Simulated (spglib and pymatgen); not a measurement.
A powder of K(FeS)$_{2}$ is tetragonal.

Simulated powder pattern, Cu Kα, λ = 1.54184 Å (kinematic, ideal powder, no thermal factors, no anomalous dispersion; the 18 strongest lines at most, above 1 %, up to 2θ = 90°):

```csv
2θ (°),I/Imax (%)
14.00,100
28.22,21
32.46,51
37.67,52
45.38,25
50.02,30
52.21,12
56.37,40
58.36,4.3
58.42,9.6
60.91,14
69.77,3.0
72.00,3.5
73.44,8.7
75.21,3.7
80.38,6.2
80.44,3.3
85.61,7.6
```

Q: Index the lines and give the lattice centring and cell parameters.

A: Centring I, a = 3.647 Å, b = 3.647 Å, c = 12.650 Å, α = 90.00°, β = 90.00°, γ = 90.00°. Lines: 14.00° (002), 28.22° (004), 32.46° (103), 37.67° (112), 45.38° (114), 50.02° (200), 52.21° (202), 56.37° (116), 58.36° (008), 58.42° (204), 60.91° (213), 69.77° (118), 72.00° (109), 73.44° (220), 75.21° (222), 80.38° (208), 80.44° (224), 85.61° (312). The structure behind the pattern has space group I4/mmm (No. 139); the lines alone need not fix it.

Structure: Materials Project mp-1070151, relaxed with DFT. By spglib and pymatgen, symprec 0.01 Å.
